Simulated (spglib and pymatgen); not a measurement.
Consider the following.

```
Li2NiO3
1.0
    2.41716    -4.18318     0.00000
    2.41716     4.18318     0.00000
   -1.63117     0.00000     4.65117
Li Ni O
4 2 6
Direct
  0.33728   0.66272   0.50000
  0.66272   0.33728   0.50000
  0.00000   0.00000   0.50000
  0.50000   0.50000   0.00000
  0.16682   0.83318   0.00000
  0.83318   0.16682   0.00000
  0.57463   0.93109   0.22283
  0.42537   0.06891   0.77717
  0.06891   0.42537   0.77717
  0.93109   0.57463   0.22283
  0.78024   0.78024   0.77435
  0.21976   0.21976   0.22565
```

Question: What is the symmetry of this crystal? Give space group, standard cell and sites.

Answer: Monoclinic, point group 2/m, Pearson symbol mS24; the primitive cell holds 12 atoms. Sites, in one of the equivalent choices of origin:

Space group C2/m (No. 12); a = 4.8343 Å, b = 8.3664 Å, c = 4.9289 Å, α = 90.00°, β = 109.33°, γ = 90.00°

| atom | site | symmetry | x | y | z |
|---|---|---|---|---|---|
| Li | 4h | 2 | 0.5000 | 0.1627 | 0.5000 |
| Li | 2c | 2/m | 0.5000 | 0.5000 | 0.5000 |
| Li | 2b | 2/m | 0.0000 | 0.5000 | 0.0000 |
| Ni | 4g | 2 | 0.0000 | 0.1668 | 0.0000 |
| O | 8j | 1 | 0.2529 | 0.3218 | 0.2228 |
| O | 4i | m | 0.2198 | 0.0000 | 0.2257 |

Structure: Materials Project mp-556550, relaxed with DFT. By spglib and pymatgen, symprec 0.01 Å.
